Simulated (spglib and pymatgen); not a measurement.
Simulated powder pattern, Co Kα, λ = 1.79026 Å (kinematic, ideal powder, no thermal factors, no anomalous dispersion; the 14 strongest lines at most, above 1 %, up to 2θ = 90°):

```tsv
2θ (°)	I/Imax (%)
37.03	42
37.47	61
37.67	40
37.94	100
38.60	28
43.06	18
43.68	13
44.95	57
46.07	83
60.05	21
60.71	16
73.72	18
78.22	13
83.73	15
```

**Question.** Pick the candidate that matches the pattern.
A. EuAgGe, C2/m (No. 12), a = 10.8379 Å, b = 4.6830 Å, c = 7.6410 Å, α = γ = 90.00°, β = 133.47°
B. Eu2Zn3Ge, Pmc2₁ (No. 26), a = 4.5534 Å, b = 7.7524 Å, c = 7.4901 Å, α = β = γ = 90.00°
C. Eu2Al3Ag, R-3m, hexagonal axes (No. 166), a = b = 5.7356 Å, c = 13.8477 Å, α = β = 90.00°, γ = 120.00°
D. CaAgGe, Pnma (No. 62), a = 21.5687 Å, b = 4.5621 Å, c = 7.8504 Å, α = β = γ = 90.00°

**Answer.** A, EuAgGe, C2/m (No. 12), a = 10.8379 Å, b = 4.6830 Å, c = 7.6410 Å, α = γ = 90.00°, β = 133.47°

Other candidates: Eu2Al3Ag, DFT-relaxed, Materials Project mp-1225429; Eu2Zn3Ge, DFT-relaxed, Materials Project mp-1103795; CaAgGe, DFT-relaxed, Materials Project mp-1200102.

Structure: Materials Project mp-1225254, relaxed with DFT. (spglib and pymatgen; tolerance 0.01 Å.)
